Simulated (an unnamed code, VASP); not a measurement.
# Cross-check of NiH2S2 between VASP and the unnamed code, part 2 of 2

Aim: how closely do two programs agree when they are given the same cell, functional and k mesh? Of the first pair: The structure shown is the start of the unnamed-code relaxation below; VASP solves that cell, so the two are compared at the walk's first step.

VASP 6.6.1 and the unnamed code.

So far: The structure; the unnamed code: relaxation, PBE.

### 3. VASP: single point, PBE, start cell, pair 1

Level of this step: PBE, spin-polarised from a ferromagnetic start; plane waves and PAW (Ni, S, H) (VASP).

The same cell, functional, mesh and smearing now go to VASP, with its own data sets.

Lines of VASP's logs that name or quote its potential files are left out.

The input, INCAR:

```
SYSTEM = NiH2S2
PREC = Accurate
ENCUT = 520
EDIFF = 1E-06
NELM = 200
ISMEAR = -1
SIGMA = 0.05
LREAL = .FALSE.
ALGO = Normal
GGA = PE
NBANDS = 21
ISPIN = 2
MAGMOM = 1.31 0.06 0.06 0.01 0.01
LASPH = .TRUE.
LMAXMIX = 4
LORBIT = 11
LWAVE = .FALSE.
LCHARG = .FALSE.
ISIF = 2
LDIPOL = .TRUE.
IDIPOL = 3
DIPOL = 0.5 0.5 0.297
LVHAR = .TRUE.
GGA_COMPAT = .FALSE.
NELMDL = -8
KPAR = 2
```

The input, POSCAR:

```
NiH2S2
1.0
    3.8170560000      0.0000000000      0.0000000000
   -1.9085280000      3.3056670000      0.0000000000
    0.0000000000      0.0000000000     34.0042500000
Ni S H
1 2 2
Direct
    0.3333333333      0.6666666667      0.2967200276
    0.0000000000      0.0000000000      0.3323211069
    0.6666666667      0.3333333333      0.2611189484
    0.0000000000      0.0000000000      0.3717419146
    0.6666666667      0.3333333333      0.2216981701
```

The input, KPOINTS:

```
Automatic mesh
0
Gamma
8 8 1
0 0 0
```

Potentials, in the order of the species: Ni, S and H (PBE family, release 64).

Started as:

```
> mpirun -np 2 vasp_std
```

Numbers of over 12 decimals in the logs are rounded to 6 here.

The log of the run:

```text
[banner, memory and clock lines left out]
running    2 mpi-ranks, on    1 nodes
 distrk:  each k-point on    1 cores,    2 groups
 distr:  one band on    1 cores,    1 groups

 POSCAR found type information on POSCAR NiS H
 POSCAR found :  3 types and       5 ions
 LDA part: xc-table for (Slater+PW92), standard interpolation
 POSCAR, INCAR and KPOINTS ok, starting setup
 FFT: planning ... GRIDC
 FFT: planning ... GRID_SOFT
 FFT: planning ... GRID
 WAVECAR not read
 entering main loop
       N       E                     dE             d eps       ncg     rms          rms(c)
DAV:   1     0.158143330665E+03    0.15814E+03   -0.70538E+03   840   0.764E+02
DAV:   2     0.560272341626E+01   -0.15254E+03   -0.14438E+03  1130   0.185E+02
DAV:   3    -0.215259653291E+02   -0.27129E+02   -0.26503E+02  1180   0.755E+01
DAV:   4    -0.224730087309E+02   -0.94704E+00   -0.94392E+00  1132   0.174E+01
DAV:   5    -0.224929632301E+02   -0.19954E-01   -0.19948E-01  1195   0.263E+00
DAV:   6    -0.224936282437E+02   -0.66501E-03   -0.66497E-03  1183   0.425E-01
DAV:   7    -0.224936524534E+02   -0.24210E-04   -0.24210E-04  1208   0.777E-02
DAV:   8    -0.224936537038E+02   -0.12505E-05   -0.12505E-05  1198   0.151E-02    0.174E+01
DAV:   9    -0.236269420833E+02   -0.11333E+01   -0.33607E+01  1038   0.769E+01    0.266E+01
DAV:  10    -0.208093095898E+02    0.28176E+01   -0.84880E+00  1091   0.566E+01    0.753E+00
DAV:  11    -0.209768130157E+02   -0.16750E+00   -0.26855E+00  1284   0.233E+01    0.541E+00
DAV:  12    -0.207778055903E+02    0.19901E+00   -0.57500E-01  1196   0.117E+01    0.219E+00
DAV:  13    -0.206858141548E+02    0.91991E-01   -0.18028E-01  1193   0.537E+00    0.796E-01
DAV:  14    -0.206064753453E+02    0.79339E-01   -0.56701E-02  1080   0.130E+00    0.597E-01
[...]
DAV:  32    -0.207597862509E+02   -0.32952E-04   -0.25941E-07   899   0.415E-03    0.127E-03
DAV:  33    -0.207598307502E+02   -0.44499E-04   -0.25979E-07   823   0.202E-03    0.843E-04
DAV:  34    -0.207598783572E+02   -0.47607E-04   -0.38272E-07   836   0.214E-03    0.673E-04
DAV:  35    -0.207598880701E+02   -0.97129E-05   -0.11337E-07   896   0.128E-03    0.317E-04
DAV:  36    -0.207598917549E+02   -0.36848E-05   -0.24830E-08   843   0.120E-03    0.386E-04
DAV:  37    -0.207598938879E+02   -0.21330E-05   -0.20790E-08   823   0.652E-04    0.158E-04
DAV:  38    -0.207598949300E+02   -0.10421E-05   -0.58297E-09   877   0.394E-04    0.779E-05
DAV:  39    -0.207598959291E+02   -0.99912E-06   -0.34557E-09   759   0.250E-04
   1 F= -.20759896E+02 E0= -.20758654E+02  d E =-.248347E-02  mag=     1.9908
```

Parts of OUTCAR (step 3):

```text
ion  position               nearest neighbor table
   1  0.333  0.667  0.297-   3 2.51   2 2.51   3 2.51   3 2.51   2 2.51   2 2.51
   2  0.000  0.000  0.332-   4 1.34   1 2.51   1 2.51   1 2.51
   3  0.667  0.333  0.261-   5 1.34   1 2.51   1 2.51   1 2.51
   4  0.000  0.000  0.372-   2 1.34
   5  0.667  0.333  0.222-   3 1.34

  LATTYP: Found a hexagonal cell.
 ALAT       =     3.8170560000
 C/A-ratio  =     8.9085017354

 Subroutine GETGRP returns: Found 12 space group operations
 (whereof  6 operations were pure point group operations)

The static configuration has the point symmetry C_3v.
 The point group associated with its full space group is D_3d.

 Found     10 irreducible k-points:

   k-points           NKPTS =     10   k-points in BZ     NKDIM =     10   number of bands    NBANDS=     21

   dimension x,y,z NGX =    28 NGY =   28 NGZ =  256
   dimension x,y,z NGXF=    56 NGYF=   56 NGZF=  512

   ENCUT  =  520.0 eV  38.22 Ry    6.18 a.u.   7.10  7.10 63.23*2*pi/ulx,y,z

   NELECT =      24.0000    total number of electrons

 k-points in reciprocal lattice and weights: Automatic mesh
   0.00000000  0.00000000  0.00000000       0.016
   0.12500000  0.00000000  0.00000000       0.094
   0.25000000  0.00000000  0.00000000       0.094
   0.37500000  0.00000000  0.00000000       0.094
   0.50000000  0.00000000  0.00000000       0.047
   0.12500000  0.12500000  0.00000000       0.094
   0.25000000  0.12500000  0.00000000       0.188
   0.37500000  0.12500000  0.00000000       0.188
   0.25000000  0.25000000  0.00000000       0.094
   0.37500000  0.25000000  0.00000000       0.094

 dipolmoment           0.000000      0.000000     -0.000001 electrons x Angstroem

 average (electrostatic) potential at core
       1 -94.3156       2 -94.2573       3 -94.2573       4 -41.3545       5 -41.3546

 E-fermi :  -2.5378

 spin component 1
 k-point     1 :       0.0000    0.0000    0.0000
  band No.  band energies     occupation
    ...
      9      -4.7694      1.00000
     10      -3.7771      1.00000
     11      -3.7771      1.00000
     12      -2.7121      0.97025
     13      -2.7121      0.97025
     14      -0.2581      0.00000
     15       0.4163      0.00000
     16       0.8943      0.00000
     17       1.1713      0.00000
     18       1.3760      0.00000
    ...

 k-point     2 :       0.1250    0.0000    0.0000
  band No.  band energies     occupation
    ...
      9      -4.8090      1.00000
     10      -4.1755      1.00000
     11      -3.8676      1.00000
     12      -3.1130      0.99999
     13      -2.7524      0.98649
     14       0.0585      0.00000
     15       0.5678      0.00000
     16       1.3907      0.00000
     17       1.4630      0.00000
     18       1.6023      0.00000
    ...

 k-point     3 :       0.2500    0.0000    0.0000
  band No.  band energies     occupation
    ...
      9      -4.8701      1.00000
     10      -4.4932      1.00000
     11      -4.1619      1.00000
     12      -3.8168      1.00000
     13      -2.7798      0.99215
     14       0.6606      0.00000
     15       0.9860      0.00000
     16       1.8418      0.00000
     17       2.0335      0.00000
     18       2.1818      0.00000
    ...

 k-point     4 :       0.3750    0.0000    0.0000
  band No.  band energies     occupation
    ...
      9      -4.9087      1.00000
     10      -4.6386      1.00000
     11      -4.5376      1.00000
     12      -4.2615      1.00000
     13      -2.7632      0.98909
     14       1.1018      0.00000
     15       1.4323      0.00000
     16       1.6591      0.00000
     17       2.8205      0.00000
     18       3.1290      0.00000
    ...

 k-point     5 :       0.5000    0.0000    0.0000
  band No.  band energies     occupation
    ...
      9      -4.9213      1.00000
     10      -4.7351      1.00000
     11      -4.7184      1.00000
     12      -4.3528      1.00000
     13      -2.7517      0.98630
     14       1.1308      0.00000
     15       1.4163      0.00000
     16       2.0009      0.00000
     17       3.2931      0.00000
     18       3.4098      0.00000
    ...

 k-point     6 :       0.1250    0.1250    0.0000
  band No.  band energies     occupation
    ...
      9      -4.8218      1.00000
     10      -4.4646      1.00000
     11      -4.1146      1.00000
     12      -3.3039      1.00000
     13      -3.0446      0.99996
     14       0.5188      0.00000
     15       0.8454      0.00000
     16       1.8199      0.00000
     17       1.9716      0.00000
     18       2.1432      0.00000
    ...

  Total       -2.2979886     -2.2979879     -1.2330800     -0.0000000      0.0000000     -0.0000000
  in kB       -8.5809944     -8.5809920     -4.6044842     -0.0000000      0.0000000     -0.0000000
  external PRESSURE =      -7.2554902 kB  Pullay stress =       0.0000000 kB

  energy-cutoff  :      520.00
  volume of cell :      429.06
      direct lattice vectors                 reciprocal lattice vectors
     3.817056000  0.000000000  0.000000000     0.261982009  0.151255405  0.000000000
    -1.908528000  3.305667000  0.000000000     0.000000000  0.302510809  0.000000000
     0.000000000  0.000000000 34.004250000     0.000000000  0.000000000  0.029408089

 POSITION                                       TOTAL-FORCE (eV/Angst)
 -----------------------------------------------------------------------------------
     -0.00000      2.20378     10.08974        -0.000000     -0.000000     -0.000000
      0.00000      0.00000     11.30033        -0.000000      0.000000     -1.149589
      1.90853      1.10189      8.87915         0.000000      0.000000      1.149589
      0.00000      0.00000     12.64080        -0.000000     -0.000000      0.311096
      1.90853      1.10189      7.53868        -0.000000     -0.000000     -0.311096
 -----------------------------------------------------------------------------------
    total drift:                                0.000001     -0.000001     -0.000028

  FREE ENERGIE OF THE ION-ELECTRON SYSTEM (eV)
  ---------------------------------------------------
  free  energy   TOTEN  =       -20.7598959291 eV

  energy  without entropy=      -20.7574124549  energy(sigma->0) =      -20.75865419

 vacuum level on the upper side and lower side of the slab         1.169         1.169

 total charge
# of ion       s       p       d       tot
------------------------------------------
    1        0.329   0.330   8.190   8.850
    2        1.326   2.394   0.000   3.720
    3        1.326   2.394   0.000   3.720
    4        0.567   0.038   0.000   0.605
    5        0.567   0.038   0.000   0.605
--------------------------------------------------
tot          4.115   5.194   8.190  17.499

 magnetization (x)
# of ion       s       p       d       tot
------------------------------------------
    1       -0.004  -0.001   1.349   1.345
    2        0.026   0.180   0.000   0.205
    3        0.026   0.180   0.000   0.205
    4        0.001   0.002   0.000   0.003
    5        0.001   0.002   0.000   0.003
--------------------------------------------------
tot          0.051   0.362   1.349   1.762

[... 6 further parts left out ...]
```

The cell holds one magnetic atom, so no antiferromagnetic order fits into it.

### 4. Side by side

Known differences besides the potentials themselves: VASP starts from the moments at which the unnamed code ended; the unnamed code cuts the interaction across the vacuum, VASP repeats the sheet with a dipole correction (LDIPOL); the data sets hold 32 valence electrons in the unnamed code (on its default PAW (the set named soft_2) files) and 24 in VASP; the cutoff is 420 eV in the unnamed code and 520 eV in VASP. Total energies have different zeros and are not compared.

Forces (eV/Å; atoms numbered as in POSCAR):

```
atom       unnamed x, y, z          VASP x, y, z
 Ni1   0.000, 0.000, 0.000   0.000, 0.000, 0.000
  S2  0.000, 0.000, -1.244  0.000, 0.000, -1.150
  S3   0.000, 0.000, 1.244   0.000, 0.000, 1.150
  H4   0.000, 0.000, 0.390   0.000, 0.000, 0.311
  H5  0.000, 0.000, -0.390  0.000, 0.000, -0.311
```

The forces differ by 45 meV/Å r.m.s., which is 10.3 % of the r.m.s. force of 0.435 eV/Å (both taken over all components). Moments aren't recorded for both runs of this pair, so they may hold unlike magnetic states. Where the cell holds vacuum, a pressure given here is an average over it and none of the material.

### 5. The unnamed code: relaxation, PBE

This run makes the geometry at which the two programs are then compared.

The structure compared here is the end of the unnamed-code relaxation.

This is the run of step 2 again, met here at its other cell.

### 6. VASP: single point, PBE, relaxed cell, pair 2

The same cell, functional, mesh and smearing now go to VASP, with its own data sets.

INCAR is that of step 3.

The input, POSCAR:

```
NiH2S2
1.0
    3.6860908642     -0.0000000028      0.0000000000
   -1.8430454297      3.1922483305      0.0000000000
    0.0000000000      0.0000000000     34.0042502806
Ni S H
1 2 2
Direct
    0.3333333333      0.6666666667      0.2967200311
    0.0000000000      0.0000000000      0.3299976685
    0.6666666667      0.3333333333      0.2634423936
    0.0000000000      0.0000000000      0.3699693021
    0.6666666667      0.3333333333      0.2234707601
```

KPOINTS is that of step 3.

Started as:

```
> mpirun -np 2 vasp_std
```

The log of the run:

```text
[... set-up lines as in an earlier step ...]
 entering main loop
       N       E                     dE             d eps       ncg     rms          rms(c)
DAV:   1     0.163433212071E+03    0.16343E+03   -0.74553E+03   840   0.789E+02
DAV:   2     0.481381749075E+01   -0.15862E+03   -0.14950E+03  1127   0.187E+02
DAV:   3    -0.216786383209E+02   -0.26492E+02   -0.25810E+02  1162   0.764E+01
DAV:   4    -0.225840448944E+02   -0.90541E+00   -0.90170E+00  1114   0.171E+01
[...]
DAV:  38    -0.209172445966E+02   -0.13132E-05   -0.63441E-09   897   0.516E-04    0.129E-04
DAV:  39    -0.209172457617E+02   -0.11651E-05   -0.55987E-09   771   0.382E-04    0.656E-05
DAV:  40    -0.209172461795E+02   -0.41782E-06   -0.21953E-09   850   0.167E-04
   1 F= -.20917246E+02 E0= -.20913299E+02  d E =-.789487E-02  mag=     1.9587
```

Hardware: 2 MPI ranks of Intel Xeon Platinum 8375C at 2.90GHz (Ice Lake), shared host.

From OUTCAR (step 6):

```text
  Total       -0.0240390     -0.0240390     -0.1939916      0.0000000     -0.0000000     -0.0000000
  in kB       -0.0962565     -0.0962565     -0.7767794      0.0000000     -0.0000000     -0.0000000
  external PRESSURE =      -0.3230975 kB  Pullay stress =       0.0000000 kB

 POSITION                                       TOTAL-FORCE (eV/Angst)
 -----------------------------------------------------------------------------------
      0.00000      2.12817     10.08974        -0.000000      0.000000      0.000000
      0.00000      0.00000     11.22132        -0.000000     -0.000000      0.081606
      1.84305      1.06408      8.95816         0.000000      0.000000     -0.081606
      0.00000      0.00000     12.58053         0.000000      0.000000     -0.068750
      1.84305      1.06408      7.59896         0.000000     -0.000000      0.068750
 -----------------------------------------------------------------------------------
    total drift:                               -0.000001      0.000001      0.000020

  FREE ENERGIE OF THE ION-ELECTRON SYSTEM (eV)
  ---------------------------------------------------
  free  energy   TOTEN  =       -20.9172461795 eV

  energy  without entropy=      -20.9093513073  energy(sigma->0) =      -20.91329874

 magnetization (x)
# of ion       s       p       d       tot
------------------------------------------
    1       -0.005  -0.002   1.277   1.269
    2        0.031   0.184   0.000   0.215
    3        0.031   0.184   0.000   0.215
    4        0.002   0.002   0.000   0.004
    5        0.002   0.002   0.000   0.004
--------------------------------------------------
tot          0.061   0.370   1.277   1.707

[... 1 part as in an earlier step ...]

[... 2 further parts left out ...]
[key lines of the parts left out:]
E-fermi :  -2.0871
```

### 7. Side by side

What differs besides the data sets and the points named for the pairs above, as far as they apply: the data sets hold 32 valence electrons in the unnamed code (on its default PAW (the set named soft_2) files) and 24 in VASP; site moments are counted in spheres of each program's own size. Total energies have different zeros and are not compared.

The two programs side by side:

```
          quantity  unnamed  VASP  difference
 total moment (μB)    1.97  1.96       +0.01
moment on Ni1 (μB)    1.31  1.27       +0.04
 moment on S2 (μB)    0.06  0.21       -0.16
 moment on S3 (μB)    0.06  0.21       -0.16
```

Forces (eV/Å; atoms numbered as in POSCAR):

```
atom       unnamed x, y, z          VASP x, y, z
 Ni1   0.000, 0.000, 0.000   0.000, 0.000, 0.000
  S2  0.000, 0.000, -0.004   0.000, 0.000, 0.082
  S3   0.000, 0.000, 0.004  0.000, 0.000, -0.082
  H4   0.000, 0.000, 0.003  0.000, 0.000, -0.069
  H5  0.000, 0.000, -0.003   0.000, 0.000, 0.069
```

The forces differ by 41 meV/Å r.m.s., where the r.m.s. force is 0.002 eV/Å in the unnamed code and 0.039 eV/Å in VASP: the atoms lie near their places of rest in the unnamed code, so a percentage would say little (all taken over all components). Where the cell holds vacuum, a pressure given here is an average over it and none of the material.

### 8. What came out

| Property | Result |
| --- | --- |
| r.m.s. force difference (single point, PBE, start cell, pair 1) | 10 % of the r.m.s. force |
| r.m.s. force difference (single point, PBE, relaxed cell, pair 2) | 41 meV/Å |

What this shows: The r.m.s. force difference is 10 % of the r.m.s. force (single point, PBE, start cell, pair 1), beyond the 3 % picked in this series as the mark of a large difference. The data sets hold unlike numbers of valence electrons (32 in the unnamed code and 24 in VASP), so part of the differences may come from the potentials. What causes the difference of the single point, PBE, start cell, pair 1 pair stays open here. What causes the difference of the single point, PBE, relaxed cell, pair 2 pair stays open here. How closely two codes agree says nothing of how well the functional describes the real material.

[Lines on the potential files, build, host, timing and source positions are cut from VASP's logs without a mark.]

[Logs are printed without paths, hosts, clocks, repeated set-up lines and the standing remarks that a program may print on its own settings, such as how far it seeks lower states.]

[Hosts, paths, dates, database ids (printed as entryN), source tags and the programs' standing remarks are cut or masked in the printed files.]

[VASP runs that did not converge can be left out without a line of their own.]
